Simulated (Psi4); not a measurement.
Psi4 input (wB97X-D/6-31G*):

```
memory 1500 MB

molecule {
-1 1
Si   -0.00252809    0.20600786    1.26483190
Si    0.00028961   -0.07169697   -1.09448491
H    -1.11366971   -0.83677321    1.45814679
H     1.14538885   -0.79653817    1.45610886
H     0.02391269   -1.43144842   -1.75384508
H    -1.18398486    0.57133264   -1.77157706
H     1.15969169    0.61307477   -1.77369133
symmetry c1
no_reorient
no_com
}

set {
  basis 6-31G*
  reference rks
  scf_type pk
  dft_radial_points 99
  dft_spherical_points 590
  e_convergence 1e-8
  d_convergence 1e-7
  maxiter 150
}

e = energy('wb97x-d')
print_out(f'\nFINAL {e:.10f} DIPOLE {variable("CURRENT DIPOLE")[0]:.6f} {variable("CURRENT DIPOLE")[1]:.6f} {variable("CURRENT DIPOLE")[2]:.6f}\n')
```

Question: What final total energy does it give?

Answer: -581.94221 Eh.
